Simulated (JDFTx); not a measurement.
An input for JDFTx (a modified build) (ScPt(110), linear PCM (GLSSA13), water, 0.5 M KCl; bohr, hartree) and the course of its log:

```
lattice \
  6.2161218061 0.0000000000 0.0000000000 \
  0.0000000000 8.7909237665 0.0000000000 \
  0.0000000000 0.0000000000 43.4637008664
coords-type Lattice
ion Pt 0.0000000000 0.5000000000 -0.1432103256 0
ion Pt 0.0000000000 0.0000000000 -0.0505647450 0
ion Pt 0.0000000000 0.5000000000 0.0505647450 0
ion Pt 0.0000000000 0.0000000000 0.1432103256 0
ion Sc 0.5000000000 0.0000000000 -0.1530534531 0
ion Sc 0.5000000000 0.5000000000 -0.0505647450 0
ion Sc 0.5000000000 0.0000000000 0.0505647450 0
ion Sc 0.5000000000 0.5000000000 0.1530534531 0
ion-species pseudo/pt_pbe_v1.4.upf
ion-species pseudo/sc_pbe_v1.upf
elec-cutoff 20 100
elec-ex-corr gga-PBE
coulomb-interaction Slab 001
coulomb-truncation-embed 0 0 0
kpoint-folding 6 6 1
elec-smearing Fermi 0.01
elec-n-bands 70
electronic-scf nIterations 100 energyDiffThreshold 1e-08
fluid LinearPCM
pcm-variant GLSSA13
fluid-solvent H2O
fluid-cation K+ 0.5
fluid-anion Cl- 0.5
fluid-minimize nIterations 400 knormThreshold 1e-12
wavefunction read vac.wfns
elec-initial-eigenvals vac.eigenvals
dump-name f0.$VAR
dump End State Ecomponents EigStats BandEigs Forces ElecDensity IonicPositions Fillings Kpoints Dtot FluidDebug BoundCharge FluidDensity
```

```
[one cycle in 5 is shown, and the last three; fluid-solver lines are left out]
	FillingsUpdate:  mu: -0.115626172  nElectrons: 108.000000
SCF: Cycle:  0   F: -543.511706115597917   dF: -7.705e-03   |Residual|: 2.125e-02   |deigs|: 1.100e-03
	FillingsUpdate:  mu: -0.078216309  nElectrons: 108.000000
SCF: Cycle:  5   F: -543.522188401689164   dF: -9.283e-05   |Residual|: 8.488e-03   |deigs|: 8.060e-05
	FillingsUpdate:  mu: -0.061328424  nElectrons: 108.000000
SCF: Cycle: 10   F: -543.525523158868054   dF: -1.222e-03   |Residual|: 1.002e-02   |deigs|: 6.214e-03
	FillingsUpdate:  mu: -0.062900756  nElectrons: 108.000000
SCF: Cycle: 15   F: -543.525000033202559   dF: -4.433e-04   |Residual|: 2.556e-03   |deigs|: 5.644e-03
	FillingsUpdate:  mu: -0.064810833  nElectrons: 108.000000
SCF: Cycle: 20   F: -543.524841573639264   dF: +2.445e-04   |Residual|: 1.642e-03   |deigs|: 1.224e-03
	FillingsUpdate:  mu: -0.058215788  nElectrons: 108.000000
SCF: Cycle: 25   F: -543.527233229008971   dF: -2.063e-04   |Residual|: 3.896e-03   |deigs|: 8.513e-04
	FillingsUpdate:  mu: -0.072840699  nElectrons: 108.000000
SCF: Cycle: 30   F: -543.523512424947171   dF: -3.942e-04   |Residual|: 1.383e-02   |deigs|: 4.813e-04
	FillingsUpdate:  mu: -0.065995833  nElectrons: 108.000000
SCF: Cycle: 35   F: -543.524530471830758   dF: +2.389e-05   |Residual|: 5.564e-03   |deigs|: 4.152e-04
	FillingsUpdate:  mu: -0.059454832  nElectrons: 108.000000
SCF: Cycle: 40   F: -543.526825428654092   dF: -1.204e-03   |Residual|: 3.030e-03   |deigs|: 3.373e-03
	FillingsUpdate:  mu: -0.066622778  nElectrons: 108.000000
SCF: Cycle: 45   F: -543.524686707579008   dF: +3.062e-04   |Residual|: 3.385e-03   |deigs|: 3.115e-03
	FillingsUpdate:  mu: -0.064906053  nElectrons: 108.000000
SCF: Cycle: 50   F: -543.525149550857122   dF: -1.796e-04   |Residual|: 1.226e-03   |deigs|: 8.738e-04
	FillingsUpdate:  mu: -0.064380505  nElectrons: 108.000000
SCF: Cycle: 55   F: -543.525374747856290   dF: -8.610e-06   |Residual|: 1.419e-03   |deigs|: 8.994e-05
	FillingsUpdate:  mu: -0.067101868  nElectrons: 108.000000
SCF: Cycle: 60   F: -543.524735140802591   dF: +2.515e-03   |Residual|: 3.670e-03   |deigs|: 7.489e-03
	FillingsUpdate:  mu: -0.065239576  nElectrons: 108.000000
SCF: Cycle: 65   F: -543.525060771325570   dF: -1.322e-04   |Residual|: 1.332e-03   |deigs|: 1.171e-03
	FillingsUpdate:  mu: -0.061561074  nElectrons: 108.000000
SCF: Cycle: 70   F: -543.526012636760242   dF: +8.250e-04   |Residual|: 2.943e-03   |deigs|: 1.370e-03
	FillingsUpdate:  mu: -0.066984654  nElectrons: 108.000000
SCF: Cycle: 75   F: -543.524758298866345   dF: -9.049e-06   |Residual|: 3.282e-03   |deigs|: 1.966e-05
	FillingsUpdate:  mu: -0.065442761  nElectrons: 108.000000
SCF: Cycle: 80   F: -543.524927433014227   dF: +4.150e-04   |Residual|: 2.611e-03   |deigs|: 1.031e-03
	FillingsUpdate:  mu: -0.065369828  nElectrons: 108.000000
SCF: Cycle: 85   F: -543.524779634539641   dF: +1.994e-04   |Residual|: 2.990e-03   |deigs|: 5.226e-04
	FillingsUpdate:  mu: -0.062082277  nElectrons: 108.000000
SCF: Cycle: 90   F: -543.526290774191693   dF: -2.393e-06   |Residual|: 2.418e-03   |deigs|: 3.332e-05
	FillingsUpdate:  mu: -0.059680797  nElectrons: 108.000000
SCF: Cycle: 95   F: -543.527306343150144   dF: +8.264e-05   |Residual|: 3.327e-03   |deigs|: 4.404e-04
	FillingsUpdate:  mu: -0.065944961  nElectrons: 108.000000
SCF: Cycle: 97   F: -543.524907007753995   dF: +2.248e-03   |Residual|: 3.451e-03   |deigs|: 5.967e-03
	FillingsUpdate:  mu: -0.065597421  nElectrons: 108.000000
SCF: Cycle: 98   F: -543.524949563764608   dF: -4.256e-05   |Residual|: 3.009e-03   |deigs|: 3.556e-04
	FillingsUpdate:  mu: -0.065696173  nElectrons: 108.000000
SCF: Cycle: 99   F: -543.524905454488817   dF: +4.411e-05   |Residual|: 3.024e-03   |deigs|: 1.187e-04
SCF: None of the convergence criteria satisfied after 100 iterations.
IonicMinimize: Iter:   0  F: -543.524905454488817  |grad|_K:  0.000e+00
IonicMinimize: Converged (|grad|_K<1.000000e-04).
```

This run gave no converged result. The electronic loop ended without meeting its threshold, so the last energy, levels and forces aren't results.
